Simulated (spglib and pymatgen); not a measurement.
Simulated powder pattern, Cu Kα, λ = 1.54184 Å (kinematic, ideal powder, no thermal factors, no anomalous dispersion; the 14 strongest lines at most, above 1 %, up to 2θ = 90°):

```
2θ (°)  I/Imax (%)
------  ----------
23.06           34
23.92           15
26.82          100
26.84           40
27.14           35
27.72           50
27.83           28
28.99           36
42.29           22
43.89           18
44.10           15
45.98           15
47.13           56
48.97           15
```

### Question
Which structure gives this pattern?
A. Cs2Cu3SnF12, R-3m, hexagonal axes (No. 166), a = b = 7.2108 Å, c = 20.9888 Å, α = β = 90.00°, γ = 120.00°
B. CsMgInF6, Imma (No. 74), a = 7.5171 Å, b = 7.8387 Å, c = 10.7792 Å, α = β = γ = 90.00°
C. CsInCuF6, Imma (No. 74), a = 7.4408 Å, b = 7.8948 Å, c = 10.9864 Å, α = β = γ = 90.00°
D. CsVCuF6, Imma (No. 74), a = 7.2344 Å, b = 7.6200 Å, c = 10.7127 Å, α = β = γ = 90.00°

### Answer
C, CsInCuF6, Imma (No. 74), a = 7.4408 Å, b = 7.8948 Å, c = 10.9864 Å, α = β = γ = 90.00°

Other candidates: CsMgInF6, DFT-relaxed, Materials Project mp-1225951; Cs2Cu3SnF12, DFT-relaxed, Materials Project mp-1106088; CsVCuF6, DFT-relaxed, Materials Project mp-1229021.

The structure is the DFT-relaxed one (GGA, GGA+U or r2SCAN) of Materials Project entry mp-1225976. Worked out with spglib and pymatgen to 0.01 Å.
